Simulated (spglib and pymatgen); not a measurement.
**Rb3TbCl6: a form to analyse**

```cif
data_Cl48Rb24Tb8
_chemical_formula_sum 'Rb24 Tb8 Cl48'
_space_group_name_H-M_alt 'C2/c'
_space_group_IT_number 15
_space_group_name_Hall '-C 2yc'
_cell_length_a 25.82062
_cell_length_b 7.95476
_cell_length_c 12.82154
_cell_angle_alpha 90.000
_cell_angle_beta 99.336
_cell_angle_gamma 90.000
loop_
_atom_site_label
_atom_site_type_symbol
_atom_site_symmetry_multiplicity
_atom_site_Wyckoff_symbol
_atom_site_fract_x
_atom_site_fract_y
_atom_site_fract_z
_atom_site_occupancy
Rb1 Rb 8 f 0.44810 0.25630 0.06330 1
Rb2 Rb 8 f 0.34600 0.18290 0.35470 1
Rb3 Rb 8 f 0.16220 0.18400 0.30250 1
Tb1 Tb 4 e 0.00000 0.20500 0.25000 1
Tb2 Tb 4 c 0.25000 0.25000 0.00000 1
Cl1 Cl 8 f 0.32910 0.04770 0.07780 1
Cl2 Cl 8 f 0.06140 0.42850 0.17850 1
Cl3 Cl 8 f 0.17640 0.03590 0.03380 1
Cl4 Cl 8 f 0.06140 0.04520 0.70430 1
Cl5 Cl 8 f 0.05660 0.21380 0.43950 1
Cl6 Cl 8 f 0.24970 0.38660 0.18990 1
```

Q: List the strongest reflections for Cu Kα radiation (λ = 1.54184 Å).

A: Simulated powder pattern, Cu Kα, λ = 1.54184 Å (kinematic, ideal powder, no thermal factors, no anomalous dispersion; the 30 strongest lines at most, above 1 %, up to 2θ = 90°):

```tsv
2θ (°)	d (Å)	I/Imax (%)	hkl
13.89	6.376	42	(111)
13.90	6.370	9.8	(400)
14.59	6.072	12	(-2 0 2)
16.08	5.514	29	(-3 1 1)
20.93	4.244	12	(-5 1 1)
22.35	3.977	32	(020)
22.78	3.905	77	(511)
23.26	3.824	24	(-6 0 2)
23.63	3.765	100	(-1 1 3)
26.82	3.324	13	(-7 1 1)
30.08	2.971	19	(-1 1 4)
30.83	2.900	28	(-6 2 1)
31.10	2.876	21	(422)
31.72	2.821	12	(513)
31.81	2.813	9.8	(-7 1 3)
32.40	2.763	14	(621)
32.48	2.757	72	(-6 2 2)
33.62	2.666	31	(404)
35.22	2.548	20	(10 0 0)
35.42	2.534	11	(622)
36.70	2.449	12	(-1 3 2)
39.49	2.282	13	(531)
40.02	2.253	14	(-1 3 3)
40.75	2.214	15	(424)
41.61	2.171	24	(-7 1 5)
42.29	2.137	13	(-2 0 6)
42.58	2.123	12	(12 0 0)+(-5 3 3)
43.96	2.060	8.7	(515)+(225)
46.21	1.965	10	(041)
48.35	1.882	24	(-2 2 6)
```

The structure is the DFT-relaxed one (GGA, GGA+U or r2SCAN) of Materials Project entry mp-1209455. Analysis: spglib and pymatgen, 0.01 Å.
